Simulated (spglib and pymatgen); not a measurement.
Space group C2/c (No. 15); a = 16.532 Å, b = 6.677 Å, c = 7.715 Å, α = γ = 90.00°, β = 97.34°

```
atom  site  symmetry       x       y       z
----  ----  --------  ------  ------  ------
Ca      8f         1  0.4091  0.3918  0.0824
Ca      8f         1  0.2168  0.4199  0.3204
Ca      4e         2  0.0000  0.4234  0.2500
Pd      8f         1  0.1106  0.7085  0.0818
```

Problem. Do the factor-group analysis of the Γ-point phonons.

Solution. Point group 2/m, 14 atoms in the primitive cell, 42 modes. Γ = 10Ag + 11Bg + 10Au + 11Bu. Acoustic: Au + 2Bu. IR active: 9Au + 9Bu. Raman active: 10Ag + 11Bg. Silent: none. (Labels as in phonopy's character tables, standard setting.)

Coordinates from mp-1104669 of the Materials Project (computed, not measured). Analysis: spglib and pymatgen, 0.01 Å.
